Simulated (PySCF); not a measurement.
Gas-phase reaction: 2 Sn(OH)2 → SnH4 + O2 + SnO2

Method: PySCF energies plus ideal-gas RRHO corrections (1 bar). † marks an energy on the PBE0/def2-TZVP geometry and frequencies. MP2 and CCSD(T) freeze the core. Open shells (unrestricted): O2 (multiplicity 3); the rest are closed-shell singlets. B3LYP is the form with VWN-RPA correlation. Sn: scalar-relativistic def2 core potential, no spin-orbit coupling. Sn(OH)2, SnO2: computed as isolated molecules; such fragments, hydroxides, amides, oligomers or adducts are transient or little studied in the gas. MP2 isn't extrapolated to the basis-set limit; its ΔH°(298 K) is 870.9 kJ in def2-SVP and 951.0 kJ in def2-TZVPP. CCSD(T) isn't extrapolated to the basis-set limit; its ΔH°(298 K) is 865.7 kJ in def2-SVP and 920.6 kJ in def2-TZVPP. The harmonic model lacks anharmonicity and excited electronic states, which grow with temperature; levels with a mode under 35 cm⁻¹ are left out. Internal rotation in Sn(OH)2 is treated as a harmonic vibration of one conformer, which makes the entropy rough. Warning, large T1 diagnostic: SnO2 (CCSD(T)/def2-SVP†).

ΔH° and ΔS° at 298 K: B3LYP/def2-TZVP† 921 kJ, 99 J/K; CCSD(T)/def2-SVP† 866 kJ, 99 J/K; M06-2X/def2-TZVP† 1002 kJ, 99 J/K; MP2/def2-SVP† 871 kJ, 99 J/K.

Question: With the heat capacities included, give log10 K (1 bar) at 800, 1000, 1600, 2000, 2500 K from B3LYP/def2-TZVP†, CCSD(T)/def2-SVP†, M06-2X/def2-TZVP†, MP2/def2-SVP†.

Answer: 
| T (K) | B3LYP/def2-TZVP† | CCSD(T)/def2-SVP† | M06-2X/def2-TZVP† | MP2/def2-SVP† |
|---|---|---|---|---|
| 800 | -55.2 | -51.5 | -60.5 | -51.9 |
| 1000 | -43.2 | -40.3 | -47.4 | -40.6 |
| 1600 | -25.2 | -23.4 | -27.9 | -23.6 |
| 2000 | -19.2 | -17.8 | -21.3 | -17.9 |
| 2500 | -14.4 | -13.3 | -16.1 | -13.4 |
